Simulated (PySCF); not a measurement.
Gas-phase reaction: 2 GaOH + Ga₂H₆ ⇌ 4 GaH + 2 H₂O

Energies from PySCF, thermal terms from the rigid-rotor harmonic-oscillator model, ideal gas at 1 bar. † marks an energy on the PBE0/def2-TZVP geometry and frequencies. CCSD(T) freezes the core. All species are closed-shell singlets. B3LYP is the form with VWN-RPA correlation. Ga: all electrons, no relativistic terms. GaOH, Ga₂H₆, GaH: computed as isolated molecules; such fragments, hydroxides, amides, oligomers or adducts are transient or little studied in the gas. CCSD(T) isn't extrapolated to the basis-set limit; its ΔH°(298 K) is 509.9 kJ in def2-SVP and 528.3 kJ in def2-TZVPP. The harmonic model lacks anharmonicity and excited electronic states, which grow with temperature; levels with a mode under 35 cm⁻¹ are left out.

ΔH° and ΔS° at 298 K: B3LYP/def2-TZVP† 466 kJ, 385 J/K; CCSD(T)/def2-SVP† 510 kJ, 385 J/K; CCSD(T)/def2-TZVPP† 528 kJ, 385 J/K; r2SCAN/def2-TZVP† 583 kJ, 385 J/K; LDA/def2-TZVP† 647 kJ, 385 J/K.

Question: With the heat capacities included, give log10 K (1 bar) at 500, 600, 800, 1000, 1400 K from B3LYP/def2-TZVP†, CCSD(T)/def2-SVP†, CCSD(T)/def2-TZVPP†, r2SCAN/def2-TZVP†, LDA/def2-TZVP†.

Answer: 
| T (K) | B3LYP/def2-TZVP† | CCSD(T)/def2-SVP† | CCSD(T)/def2-TZVPP† | r2SCAN/def2-TZVP† | LDA/def2-TZVP† |
|---|---|---|---|---|---|
| 500 | -28.6 | -33.2 | -35.1 | -40.8 | -47.5 |
| 600 | -20.5 | -24.3 | -25.9 | -30.7 | -36.2 |
| 800 | -10.5 | -13.3 | -14.5 | -18.1 | -22.2 |
| 1000 | -4.5 | -6.8 | -7.8 | -10.6 | -13.9 |
| 1400 | 2.1 | 0.5 | -0.2 | -2.2 | -4.6 |
